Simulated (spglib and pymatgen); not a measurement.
Space group P4/nmm, origin choice 1 (No. 129); a = 3.673 Å, b = 3.673 Å, c = 6.577 Å, α = 90.00°, β = 90.00°, γ = 90.00°

| atom | site | symmetry | x | y | z |
|---|---|---|---|---|---|
| Li | 2c | 4mm | 0.0000 | 0.5000 | 0.1565 |
| Fe | 2b | -4m2 | 0.5000 | 0.5000 | 0.5000 |
| As | 2c | 4mm | 0.5000 | 0.0000 | 0.2492 |

### Question
Generate every atomic position in the conventional cell.

### Answer
6 atoms, in fractional coordinates:

```csv
atom,x,y,z
Li,0.0000,0.5000,0.1565
Li,0.5000,0.0000,0.8435
Fe,0.0000,0.0000,0.5000
Fe,0.5000,0.5000,0.5000
As,0.0000,0.5000,0.7508
As,0.5000,0.0000,0.2492
```

The structure is the DFT-relaxed one (GGA, GGA+U or r2SCAN) of Materials Project entry mp-21471. Analysis: spglib and pymatgen, 0.01 Å.
